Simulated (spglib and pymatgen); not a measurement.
```cif
data_BiPb
_chemical_formula_sum 'Bi1 Pb1'
_space_group_name_H-M_alt 'P-6m2'
_space_group_IT_number 187
_space_group_name_Hall 'P -6 2'
_cell_length_a 3.48852
_cell_length_b 3.48852
_cell_length_c 5.91581
_cell_angle_alpha 90.000
_cell_angle_beta 90.000
_cell_angle_gamma 120.000
loop_
_atom_site_label
_atom_site_type_symbol
_atom_site_symmetry_multiplicity
_atom_site_Wyckoff_symbol
_atom_site_fract_x
_atom_site_fract_y
_atom_site_fract_z
_atom_site_occupancy
Bi1 Bi 1 b 0.00000 0.00000 0.50000 1
Pb1 Pb 1 e 0.66667 0.33333 0.00000 1
```

Question: Do the factor-group analysis of the Γ-point phonons.

Answer: Point group -6m2, 2 atoms in the primitive cell, 6 modes. Γ = 2E' + 2A2''. Acoustic: E' + A2''. IR active: E' + A2''. Raman active: E'. Silent: none. (Labels as in phonopy's character tables, standard setting.)

Coordinates from mp-1227326 of the Materials Project (computed, not measured). (spglib and pymatgen; tolerance 0.01 Å.)
